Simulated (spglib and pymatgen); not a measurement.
**LiCd$_{3}$: one structure**

Space group Fm-3m (No. 225); a = 6.7934 Å, b = 6.7934 Å, c = 6.7934 Å, α = 90.00°, β = 90.00°, γ = 90.00°

| atom | site | symmetry | x | y | z |
|---|---|---|---|---|---|
| Li | 4a | m-3m | 0.0000 | 0.0000 | 0.0000 |
| Cd | 8c | -43m | 0.2500 | 0.2500 | 0.2500 |
| Cd | 4b | m-3m | 0.5000 | 0.5000 | 0.5000 |

### Question
Compute the powder pattern for Cu Kα radiation (λ = 1.54184 Å).

### Answer
Simulated powder pattern, Cu Kα, λ = 1.54184 Å (kinematic, ideal powder, no thermal factors, no anomalous dispersion; the 30 strongest lines at most, above 1 %, up to 2θ = 90°):

```csv
2θ (°),d (Å),I/Imax (%),hkl
22.67,3.922,24,(111)
26.24,3.397,13,(200)
37.44,2.402,100,(220)
44.22,2.048,12,(311)
46.30,1.961,3.5,(222)
53.99,1.698,17,(400)
59.29,1.559,4.9,(331)
60.99,1.519,4.5,(420)
67.55,1.387,33,(422)
72.27,1.307,3.5,(511)+(333)
79.87,1.201,10,(440)
84.34,1.148,3.5,(531)
85.83,1.132,2.1,(442)+(600)
```

The structure is the DFT-relaxed one (GGA, GGA+U or r2SCAN) of Materials Project entry mp-973940. By spglib and pymatgen, symprec 0.01 Å.
